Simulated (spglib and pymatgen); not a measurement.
Total pair distribution g(r) of the ideal crystal, all pairs weighted alike, broadened by a Gaussian of σ = 0.08 Å:

(r (Å), g(r)): (2.1, 0.00); (2.2, 0.03); (2.3, 0.66); (2.4, 3.09); (2.5, 3.07); (2.6, 0.64); (2.7, 0.03); (2.8, 0.00); (2.9, 0.00); (3.0, 0.00); (3.1, 0.00); (3.2, 0.03); (3.3, 0.83); (3.4, 5.23); (3.5, 6.91); (3.6, 1.92); (3.7, 0.11); (3.8, 0.00); (3.9, 0.00); (4.0, 0.01); (4.1, 0.30); (4.2, 1.38); (4.3, 1.36); (4.4, 0.28); (4.5, 0.01); (4.6, 0.00); (4.7, 0.08); (4.8, 0.96); (4.9, 2.33); (5.0, 1.19); (5.1, 0.13); (5.2, 0.01); (5.3, 0.20); (5.4, 1.67); (5.5, 2.95); (5.6, 1.10); (5.7, 0.09); (5.8, 0.16); (5.9, 1.91); (6.0, 4.94)

Q: Pick the candidate that matches the pair distribution.
A. Y3PbC, Pm-3m (No. 221), a = b = c = 4.9095 Å, α = β = γ = 90.00°
B. Y2CI2, P-3m1 (No. 164), a = b = 3.8782 Å, c = 11.0694 Å, α = β = 90.00°, γ = 120.00°
C. Y3GaC, Pm-3m (No. 221), a = b = c = 4.8543 Å, α = β = γ = 90.00°
D. YCoC2, Amm2 (No. 38), a = 3.5748 Å, b = 4.4777 Å, c = 5.9639 Å, α = β = γ = 90.00°

A: A, Y3PbC, Pm-3m (No. 221), a = b = c = 4.9095 Å, α = β = γ = 90.00°

Other candidates: YCoC2, DFT-relaxed, Materials Project mp-4248; Y2CI2, DFT-relaxed, Materials Project mp-1206803; Y3GaC, DFT-relaxed, Materials Project mp-10601.

Structure: Materials Project mp-21017, relaxed with DFT. Analysis: spglib and pymatgen, 0.01 Å.
